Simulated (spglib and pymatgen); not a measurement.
Space group P2₁2₁2₁ (No. 19); a = 6.134 Å, b = 7.744 Å, c = 9.320 Å, α = 90.00°, β = 90.00°, γ = 90.00°

```tsv
atom	site	symmetry	x	y	z
Sr	4a	1	0.5264	0.1345	0.1664
Co	4a	1	0.2429	0.2416	0.4937
H	4a	1	0.4899	0.4988	0.0152
As	4a	1	0.0133	0.8826	0.3138
O	4a	1	0.0077	0.5595	0.0701
O	4a	1	0.0655	0.7122	0.4275
O	4a	1	0.2308	0.3600	0.2782
O	4a	1	0.2596	0.1072	0.7035
O	4a	1	0.0031	0.3910	0.5674
```

Primitive lattice vectors (Å):
```
6.1342  0.0000  0.0000
0.0000  7.7439  0.0000
0.0000  0.0000  9.3200
```

**Question.** Compute the reciprocal basis b1, b2, b3 (a_i·b_j = 2π δ_ij).

**Answer.** rows in 1/Å:
```
1.0243  0.0000  0.0000
0.0000  0.8114  0.0000
0.0000  0.0000  0.6742
```

Zone volume 0.5603 Å⁻³.

**Question.** Reduce the Γ-centred 8×6×6 Monkhorst–Pack mesh by symmetry and time reversal: how many points are left?

**Answer.** 80 of 288.

Coordinates from mp-1194871 of the Materials Project (computed, not measured). By spglib and pymatgen, symprec 0.01 Å.
